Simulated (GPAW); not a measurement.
GPAW 25.7.0, DFT, PBE, plane waves, PAW datasets of gpaw-data 1.0.1: diamond-structure Si, atoms displaced (Si64), 64 atoms. Basis and mesh were picked for this test and aren't claimed converged.

| Quantity | Result |
|---|---|
| cell | 10.86, 10.86, 10.86 Å; 90, 90, 90° |
| distance to the nearest atom | 2.25 to 2.37 Å |
| task | scf |
| mode.name | pw |
| mode.ecut | 350 eV |
| xc | PBE |
| k mesh | 1×1×1 |
| kpts.gamma | true |
| occupations.name | fermi-dirac |
| occupations.width | 0.001 eV |
| convergence.density (electrons an electron) | 1e-05 |
| maxiter | 150 |
| parallel.kpt | 1 |
| parallel.sl_auto | true |
| eigensolver.name | dav (default) |
| eigensolver.niter | 2 (default) |
| mixer.backend | pulay (default) |
| mixer.method | separate (default) |
| mixer.beta | 0.05 (default) |
| mixer.nmaxold | 5 (default) |
| mixer.weight | 50 (default) |
| convergence.eigenstates (eV² an electron) | 4e-08 (default) |
| convergence.energy (eV an electron) | 0.0005 (default) |
| k-points after symmetry | 1 |
| bands | 158 |
| electrons | 256 |
| plane waves | 19093 |
| coarse grid | 48*48*48 |
| symmetry operations | 1 |

Hardware: Intel Xeon 6 (Granite Rapids), 96 cores on 1 socket, 2 hardware threads a core, 3 L3 cache groups, 3 NUMA nodes.

Each time is the median wall time of two to five repeats, run one at a time on the otherwise empty machine; start-up is included. Processes are pinned to neighbouring cores unless said otherwise. The build: conda-forge: Open MPI, OpenMP, OpenBLAS, FFTW, ScaLAPACK, ELPA; another build can shift the numbers. Scratch files lie in a memory file system.

Measured:

```csv
cores,layout,wall time
2,"2 ranks, parallel.band = 1, parallel.domain = 2, parallel.augment_grids = false",52.2 s
4,"4 ranks, parallel.band = 1, parallel.domain = 4, parallel.augment_grids = false",31.2 s
8,"8 ranks, parallel.band = 1, parallel.domain = 8, parallel.augment_grids = false",19.0 s
24,"24 ranks, parallel.band = 1, parallel.domain = 24, parallel.augment_grids = false",11.2 s
32,"32 ranks, parallel.band = 1, parallel.domain = 32, parallel.augment_grids = false",10.4 s
48,"48 ranks, parallel.band = 1, parallel.domain = 48, parallel.augment_grids = false",9.15 s
64,"64 ranks, parallel.band = 2, parallel.domain = 32, parallel.augment_grids = true",9.64 s
```

**Question.** Take a serial part s and a parallel part w, T = s + w/p on p cores. What does the fit give for 16 ranks, parallel.band = 1, parallel.domain = 16, parallel.augment_grids = false and for 96 ranks, parallel.band = 2, parallel.domain = 48, parallel.augment_grids = true, and what is measured?

**Answer.** A fit of relative deviations gives s = 7.64 s and w = 90.7 core-seconds; it misses the rows shown by at most 6 %.

```json
[
 {"cores": "16", "layout": "16 ranks, parallel.band = 1, parallel.domain = 16, parallel.augment_grids = false", "fit": "13.3 s", "measured": "12.3 s", "measured against fit": "-8 %"},
 {"cores": "96", "layout": "96 ranks, parallel.band = 2, parallel.domain = 48, parallel.augment_grids = true", "fit": "8.58 s", "measured": "9.08 s", "measured against fit": "+6 %"}
]
```

Efficiency, counted from 2 cores, is near one half at 16 cores. The time no longer falls beyond 48 cores (9.2 s; the least measured is 9.1 s on 96, level within 8 % or the scatter of repeats). The share that grows most is that of start and exit outside the program's clock: from 2.3 % of the time on 2 cores to 18 % on 96. The largest part on 96 cores, the band solver (Davidson, Orthonormalize), takes 18 s on 2 and 2.7 s there.
